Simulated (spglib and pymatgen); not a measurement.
## SrMnFeBiO₆ in R3

Space group R3, hexagonal axes (No. 146); a = 5.496 Å, b = 5.496 Å, c = 13.208 Å, α = 90.00°, β = 90.00°, γ = 120.00°

| atom | site | symmetry | x | y | z |
|---|---|---|---|---|---|
| Sr | 3a | 3. | 0.0000 | 0.0000 | 0.2494 |
| Mn | 3a | 3. | 0.0000 | 0.0000 | 0.9992 |
| Fe | 3a | 3. | 0.0000 | 0.0000 | 0.4999 |
| Bi | 3a | 3. | 0.0000 | 0.0000 | 0.7512 |
| O | 9b | 1 | 0.5511 | 0.0053 | 0.2506 |
| O | 9b | 1 | 0.0977 | 0.3281 | 0.0828 |

The cell is strained by -3 % along [100]; perpendicular directions and fractional coordinates are kept.

Question: What space group results, and how do the sites split?

Answer: Triclinic, point group 1 (order 1, from 3), Pearson symbol aP10. Sites in one of the equivalent settings:

Space group P1 (No. 1); a = 5.331 Å, b = 5.386 Å, c = 5.427 Å, α = 119.41°, β = 90.00°, γ = 119.66°

```csv
atom,site,symmetry,x,y,z
Sr,1a,1,0.2495,0.4989,0.7505
Mn,1a,1,0.9992,0.9985,0.0008
Fe,1a,1,0.4999,0.9997,0.5001
Bi,1a,1,0.7512,0.5025,0.2488
O,1a,1,0.7048,0.5065,0.7547
O,1a,1,0.8017,0.0470,0.2952
O,1a,1,0.2453,0.9502,0.1983
O,1a,1,0.1804,0.9351,0.6867
O,1a,1,0.7546,0.0679,0.8196
O,1a,1,0.3133,0.4937,0.2454
```

Structure: Materials Project mp-1218209, relaxed with DFT. Analysis: spglib and pymatgen, 0.01 Å.
